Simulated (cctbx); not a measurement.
# Rb2Te4Pt3: as given, inverted or twinned?

Space group P1 (no. 1), a = 6.5370 Å, b = 6.5860 Å, c = 7.6330 Å, α = 102.39°, β = 102.96°, γ = 117.93°.

```
atom  mult.       x       y       z  Ueq (Å²)
 Pt1      1  0.0150  0.0157  0.0157    0.0094
 Pt2      1  0.5122  0.0212  0.0146    0.0132
 Pt3      1  0.9898  0.4900  0.9959    0.0123
 Te1      1  0.2783  0.9484  0.2150    0.0160
 Te2      1  0.7245  0.0570  0.7756    0.0153
 Te3      1  0.0609  0.7310  0.7861    0.0223
 Te4      1  0.9459  0.2836  0.2365    0.0111
 Rb1      1  0.3456  0.3422  0.7032    0.0136
 Rb2      1  0.6512  0.6465  0.3009    0.0163
```

This is a model crystal, built by substitution and not relaxed, with assumed displacement parameters.

Data sets are simulated with cctbx and refined with Bijvoet mates kept apart; Flack x is then fitted as the share of an inverted twin with the atoms fixed, Hooft y from the Bijvoet differences. The group has rotations alone, so the crystal has a hand.

Untwinned crystal. What Flack and Hooft values should come out?

| λ (Å) | extinction (unmodelled) | d min (Å) | top counts | error (%) | model | R1 | Flack x | s.u. | Hooft y | s.u. | pairs |
| --- | --- | --- | --- | --- | --- | --- | --- | --- | --- | --- | --- |
| 0.71073 | 0.1 | 0.77 | 5000 | 3 | as given | 0.0298 | -0.013 | 0.009 | -0.024 | 0.013 | 980 |
| 0.71073 | 0.1 | 0.77 | 5000 | 3 | inverted | 0.0569 | 1.009 | 0.013 | 1.095 | 0.015 | 980 |
| 1.54184 | 0.1 | 0.83 | 5000 | 3 | as given | 0.0291 | 0.002 | 0.019 | 0.005 | 0.024 | 783 |

With Mo Kα, x is within 3 s.u. of 0, so the hand is right. With Cu Kα, x is within 3 s.u. of 0, so the hand is right. Inverting the model turns x into about 1 − x.

A further crystal gives:

| λ (Å) | extinction (unmodelled) | d min (Å) | top counts | error (%) | model | R1 | Flack x | s.u. | Hooft y | s.u. | pairs |
| --- | --- | --- | --- | --- | --- | --- | --- | --- | --- | --- | --- |
| 1.54184 | 0 | 0.83 | 40000 | 3 | as given | 0.0303 | 0.778 | 0.01 | 0.809 | 0.012 | 789 |

**Question.** What is it?

It was simulated as an inversion twin with a fraction 0.8 of the inverted domain. Flack x is over 3 s.u. from both 0 and 1 and reads that fraction.

Wall times in the study that this comes from, which may hold more runs than are used here (cctbx, Rb2Te4Pt3), all on 1 thread of Arm Neoverse V2, shared host:

| run | runs | wall time |
| --- | --- | --- |
| simulated reflections | 3 | 0.23 to 0.24 s each |
| refinement | 3 | 0.47 to 0.49 s each |
| refinement (altered settings) | 1 | 0.46 s |

[Logs are printed without paths, hosts, clocks, repeated set-up lines and the standing remarks that a program may print on its own settings, such as how far it seeks lower states.]
